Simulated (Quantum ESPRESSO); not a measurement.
```xyz
9
Lattice="5.7178 0.0000 0.0000 -2.8589 4.9518 0.0000 0.0000 0.0000 4.5383" Properties=species:S:1:pos:R:3 pbc="T T T"
Ba     2.8589     1.6506     1.2119
Ba     0.0000     3.3012     3.3264
Mg     0.0000     0.0000     0.0000
H      2.8589     3.2646     3.5187
H      0.0000     1.6872     1.0196
H      1.4612     0.8436     3.5187
H      1.3977     4.1082     1.0196
H      4.2566     0.8436     3.5187
H     -1.3977     4.1082     1.0196
```
The geometry is a computed Materials Project entry, not a measured one. It is Ba2MgH6 in P-3m1; whether this form has been observed was not checked. Stability against distortions was not tested.

A lattice sum over point charges, one formal value an element (Ba +2, Mg +2, H -1), with no Sternheimer factor, costs far less than a self-consistent run. Taken along the main axis of each site's self-consistent tensor, it gives:

| site | V along that axis, point charges (a.u.) |
|---|---|
| Ba (atoms 1, 2) | -0.007 |
| Mg (atom 3) | 0.004 |
| H (atoms 4, 5, 6, 7, 8, 9) | 0.048 |

Problem. How do the values of PBE PAW (JTH datasets; density from pw.x of a modified build of Quantum ESPRESSO, gradients reconstructed from it by a script) compare?

Solution. 
```tsv
site	Vzz, PAW (a.u.)	PAW over point charges
Ba	-0.412	62
Mg	0.091	24
H	0.027	0.6
```
  Cores are frozen. Against all-electron runs on small test molecules, this scheme's |Vzz| missed by −3 to +1 % on H. Ba, Mg had no test against all-electron runs. Spin–orbit coupling is left out, a limit on Ba.
